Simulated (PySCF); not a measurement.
Gas-phase reaction: 2 Sb + 6 CH₃CHO (ethanal) → 2 Sb(CH₃)₃ + C₃H₆ (propylene) + 3 CO₂

Method: PySCF energies plus ideal-gas RRHO corrections (1 bar). † marks an energy on the PBE0/def2-TZVP geometry and frequencies. MP2 freezes the core. Open shells (unrestricted): Sb (multiplicity 4); the rest are closed-shell singlets. Sb: scalar-relativistic def2 core potential, no spin-orbit coupling. MP2 isn't extrapolated to the basis-set limit.

HF/def2-TZVP† gives ΔH°(298 K) = -298 kJ.

Problem. What do MP2/def2-SVP†, LDA/def2-TZVP†, BLYP/def2-TZVP† give?

Solution. MP2/def2-SVP†: -556 kJ; LDA/def2-TZVP†: -797 kJ; BLYP/def2-TZVP†: -647 kJ. For scale, ΔH°(298 K) is -298 kJ at this level, -643 kJ at ωB97M-V/def2-TZVP†, and runs from -797 to -298 kJ over the 16 levels computed.
